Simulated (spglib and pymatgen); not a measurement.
Space group Fm-3m (No. 225); a = b = c = 8.6021 Å, α = β = γ = 90.00°

```json
[
 {"atom": "Ba", "site": "8c", "symmetry": "-43m", "x": "0.2500", "y": "0.2500", "z": "0.2500"},
 {"atom": "Nd", "site": "4b", "symmetry": "m-3m", "x": "0.5000", "y": "0.5000", "z": "0.5000"},
 {"atom": "Ru", "site": "4a", "symmetry": "m-3m", "x": "0.0000", "y": "0.0000", "z": "0.0000"},
 {"atom": "O", "site": "24e", "symmetry": "4m.m", "x": "0.0000", "y": "0.0000", "z": "0.2304"}
]
```

Task: What layers does a cut along (001) meet, and what is the surface unit cell?

Result: Surface mesh 6.083 Å × 6.083 Å, angle 90.0°, area 37.00 Å². The stacking repeats (up to a lateral shift) every 4.301 Å. Layers (atoms within 0.1 Å grouped), per mesh:

```csv
layer,height (Å),atoms,gap to next (Å)
1,0.00,O,0.17
2,0.17,Ba2,0.17
3,0.34,O,1.98
4,2.32,Nd O4 Ru,1.98
```

Structure: Materials Project mp-545735, relaxed with DFT. By spglib and pymatgen, symprec 0.01 Å.
